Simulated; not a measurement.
Input:
A basis named .json is the Basis Set Exchange file of that set.

Input for the program:
```yaml
crystal:
  periodic: [false, false, false]
  atoms:
    - {symbol: Si, position_ang: [0.01677144, -0.03270897, 0.64257215]}
    - {symbol: Br, position_ang: [2.08842774, -0.29229024, -0.15534413]}
    - {symbol: Br, position_ang: [-0.78801361, 1.96187200, 0.03447643]}
    - {symbol: Br, position_ang: [-1.30712271, -1.65649817, -0.13616115]}
basis:
  gaussian:
    orbitals: def2-QZVPPD.json
    fitting: {mean_field: def2-universal-jkfit, correlation: def2-QZVPPD-RIFIT.json}
magnetization: {spin_polarized: true, initial_magnetization: 1}
correlation: {method: mp2, electrons: outside_noble_gas}
```

Which total energy does the run end on?

-8007.09711 Eh (RI-MP2/def2-QZVPPD). The basis has 370 functions.

It need not be the lowest isomer of its formula.
